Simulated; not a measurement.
Converging shifted k-point meshes: In2HgTe4 (C2, 7 atoms in the cell)

```xyz
7
Lattice="-3.1919 3.1919 6.3289 3.1919 -3.1919 6.3289 3.1919 3.1919 -6.3289" Properties=species:S:1:pos:R:3 pbc="T T T"
In     3.1919     0.0000     3.2144
In     0.0000     0.0000     6.3289
Hg     0.0000     0.0000     0.0000
Te     1.4761     4.6331     1.7325
Te     1.4412     1.7158     4.5964
Te     1.7158    -1.4412     8.0613
Te     1.7508     1.4761    -1.7325
```

Computed with PBEsol, default PAW files made with PBE (plane waves).

Base settings: basis.ecutwfc = 420 eV; kpoints.mp_grid.grid = 3 3 3; hamiltonian.xc = pbesol; hamiltonian.pseudopotentials = {kind: paw} (the program's default PAW files); scf.occupations.method = fixed.

In this ladder: kpoints.mp_grid.shift = 0.5 0.5 0.5.

Shifted meshes do not hold Γ, so a gap read on them misses any band edge there.

Only quantities that move along the ladder and can be compared are tabulated.

The count of work is k-points × plane waves × bands × iterations; it is no time. Core times come from one kind of shared machine, to one figure; runs under 30 s give none.

The starting cell comes from a database of computed structures (which also holds hypothetical and non-ambient phases and stackings), without a prior relaxation at this level. Its lattice was rescaled by up to half a per cent. One atom was moved a little off its site on purpose. Spin-orbit coupling is off. The program's pressure includes its estimate of the finite-basis (Pulay) stress.

```csv
kpoints.mp_grid.grid,free energy less the last step's (meV/atom),pressure (GPa),largest difference of a force vector from the last step's (eV/Å),gap on the mesh (eV),count of work / last,core time / last (rough)
1 1 1,205.36,-0.05,0.420,2.066,0.0041,–
2 2 2,3.43,-1.42,0.014,1.760,0.014,–
3 3 3,0.01,-1.53,0.006,1.236,0.036,–
4 4 4,0.07,-1.54,0.003,0.976,0.079,0.08
5 5 5,0.03,-1.54,0.001,0.830,0.14,0.1
6 6 6,0.02,-1.54,0.001,0.739,0.24,0.2
7 7 7,0.01,-1.54,0.000,0.678,0.36,0.4
8 8 8,0.01,-1.54,0.000,0.636,0.53,0.5
9 9 9,0.00,-1.54,0.000,0.605,0.73,0.7
10 10 10,0.00,-1.54,0.000,0.583,1.0,1
```

Coarsest kpoints.mp_grid.grid that holds the forces within 0.01 eV/Å of the last step, with all finer ones: 3 3 3, at 0.036 of the last step's count of work; the step before is off by 0.014 eV/Å.

Coarsest kpoints.mp_grid.grid that holds the pressure within 0.05 GPa of the last step, with all finer ones: 3 3 3, at 0.036 of the last step's count of work; the step before is off by 0.12 GPa.

Coarsest kpoints.mp_grid.grid that holds the free energy within 5 meV/atom of the last step, with all finer ones: 2 2 2, at 0.014 of the last step's count of work; the step before is off by 210 meV/atom.

Left out of this page: 1 run of the series stopped by limits of time or memory.

Keys are those of the program.
